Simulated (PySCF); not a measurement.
Gas-phase reaction: 2 InF3 + Cl2 = 2 InCl + 6 F

Energies from PySCF (xtb for GFN2), thermal terms from the rigid-rotor harmonic-oscillator model, ideal gas at 1 bar. † marks an energy on the PBE0/def2-TZVP geometry and frequencies; other levels use their own. MP2 and CCSD(T) freeze the core. Open shells (unrestricted): F (multiplicity 2, electronic degeneracy 6); the rest are closed-shell singlets. GFN2 has no spin-polarisation term. Spin-orbit splitting is ignored; it lowers the true energy and changes the entropy of F. B3LYP is the form with VWN-RPA correlation. In: scalar-relativistic def2 core potential, no spin-orbit coupling. MP2 isn't extrapolated to the basis-set limit; its ΔH°(298 K) is 1782.9 kJ in def2-SVP and 1852.3 kJ in def2-TZVPP. CCSD(T) isn't extrapolated to the basis-set limit; its ΔH°(298 K) is 1593.2 kJ in def2-SVP and 1707.3 kJ in def2-TZVPP. The harmonic model lacks anharmonicity and excited electronic states, which grow with temperature; levels with a mode under 35 cm⁻¹ are left out.

```json
[
 {"level": "B3LYP/def2-TZVP†", "ΔE electronic, kJ": "1709", "ΔH°(298 K), kJ": "1697", "ΔS°(298 K), J/K": "617", "ΔG°(1400 K), kJ": "823"},
 {"level": "CCSD(T)/def2-TZVPP†", "ΔE electronic, kJ": "1719", "ΔH°(298 K), kJ": "1707", "ΔS°(298 K), J/K": "617", "ΔG°(1400 K), kJ": "834"},
 {"level": "GFN2-xTB", "ΔE electronic, kJ": "1610", "ΔH°(298 K), kJ": "1605", "ΔS°(298 K), J/K": "572", "ΔG°(1400 K), kJ": "803"},
 {"level": "MP2/def2-SVP†", "ΔE electronic, kJ": "1795", "ΔH°(298 K), kJ": "1783", "ΔS°(298 K), J/K": "617", "ΔG°(1400 K), kJ": "909"},
 {"level": "MP2/def2-TZVPP†", "ΔE electronic, kJ": "1864", "ΔH°(298 K), kJ": "1852", "ΔS°(298 K), J/K": "617", "ΔG°(1400 K), kJ": "979"},
 {"level": "PBE/def2-SVP", "ΔE electronic, kJ": "1833", "ΔH°(298 K), kJ": "1822", "ΔS°(298 K), J/K": "610", "ΔG°(1400 K), kJ": "960"},
 {"level": "PBE0/def2-SVP†", "ΔE electronic, kJ": "1637", "ΔH°(298 K), kJ": "1624", "ΔS°(298 K), J/K": "617", "ΔG°(1400 K), kJ": "751"},
 {"level": "ωB97M-V/def2-TZVP†", "ΔE electronic, kJ": "1787", "ΔH°(298 K), kJ": "1775", "ΔS°(298 K), J/K": "617", "ΔG°(1400 K), kJ": "901"},
 {"level": "ωB97X-V/def2-TZVP†", "ΔE electronic, kJ": "1807", "ΔH°(298 K), kJ": "1795", "ΔS°(298 K), J/K": "617", "ΔG°(1400 K), kJ": "921"}
]
```
ΔH° is lowest at GFN2-xTB and highest at MP2/def2-TZVPP†. No reference value is set beside these.
